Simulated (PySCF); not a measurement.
Gas-phase reaction: 4 SiI₂ + N₂ = 2 SiI₄ + 2 SiN

Method: PySCF energies (xtb for GFN2) plus ideal-gas RRHO corrections (1 bar). † marks an energy on the PBE0/def2-TZVP geometry and frequencies; other levels use their own. Open shells (unrestricted): SiN (multiplicity 2); the rest are closed-shell singlets. GFN2 has no spin-polarisation term. I: scalar-relativistic def2 core potential, no spin-orbit coupling.

PBE/def2-TZVP† gives ΔH°(298 K) = 397 kJ.

Question: What do ωB97M-V/def2-TZVP†, GFN2-xTB, BLYP/def2-TZVP† give?

Answer: ωB97M-V/def2-TZVP†: 387 kJ; GFN2-xTB: 137 kJ; BLYP/def2-TZVP†: 439 kJ. For scale, ΔH°(298 K) is 397 kJ at this level, 387 kJ at ωB97M-V/def2-TZVP†, and runs from 137 to 439 kJ over the 12 levels computed.
